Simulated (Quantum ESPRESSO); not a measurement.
# Electric field gradients in Cs$_{2}$KBiCl$_{6}$

```xyz
10
Lattice="0.0000 5.7473 5.7473 5.7473 0.0000 5.7473 5.7473 5.7473 0.0000" Properties=species:S:1:pos:R:3 pbc="T T T"
K      5.7473     5.7473     5.7473
Cs     8.6209     8.6209     8.6209
Cs     2.8736     2.8736     2.8736
Bi     0.0000     0.0000     0.0000
Cl     2.7208     5.7473     5.7473
Cl     8.7738     5.7473     5.7473
Cl     5.7473     2.7208     5.7473
Cl     5.7473     8.7738     5.7473
Cl     5.7473     5.7473     2.7208
Cl     5.7473     5.7473     8.7738
```
The geometry is a computed Materials Project entry, not a measured one. It is Cs2KBiCl6 in Fm-3m; whether this form has been observed was not checked. Stability against distortions was not tested.

Convention: |Vzz| is the largest principal value, η_Q = (Vxx − Vyy)/Vzz, |C_Q| = |eQVzz/h|. Cores are frozen. Against all-electron runs on small test molecules, this scheme's |Vzz| missed by −3 to −9 % on Cl.

Quadrupole moments taken as inputs (sizes, barn, from the tables of PySCF and pymatgen): ³⁹K 0.0585, ¹³³Cs 0.00343, ²⁰⁹Bi 0.516, ³⁵Cl 0.0817.

Problem. What do the calculations give at each independent site (field gradients by PBE PAW (JTH datasets; density from pw.x of a modified build of Quantum ESPRESSO, gradients reconstructed from it by a script), 25 Ha, k-mesh 4×4×4 through Γ)?

Solution. 
| site | site symmetry | Vzz (10²¹ V/m²) | η_Q | ∣C_Q∣ (MHz) |
|---|---|---|---|---|
| K (atom 1) | m-3m | 0 | – | 0 (³⁹K) |
| Cs (atoms 2, 3) | -43m | 0 | – | 0 (¹³³Cs) |
| Bi (atom 4) | m-3m | 0 | – | 0 (²⁰⁹Bi) |
| Cl (atoms 5, 6, 7, 8, 9, 10) | 4mm | 8.78 | 0.00 | 17.4 (³⁵Cl) |
